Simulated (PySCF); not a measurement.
Gas-phase reaction: CH₃OCH₃ + C₂H₂ (acetylene) = C₂H₆ + CH₂CO (ketene)

Computed with PySCF and rigid-rotor harmonic-oscillator thermochemistry at 1 bar. The comparison is the NASA 1993 polynomial table, which mixes measured and estimated data. † marks an energy on the PBE0/def2-TZVP geometry and frequencies; other levels use their own. All species are closed-shell singlets. The table's entry may be an old estimate for CH₂CO (ketene) (not checked at source).

PBE0/def2-SVP† gives ΔH°(298 K) = -217.9 kJ.

What does PBE/def2-SVP give, and where does the table lie?

PBE/def2-SVP: -223.6 kJ. Table: -175.6 kJ.
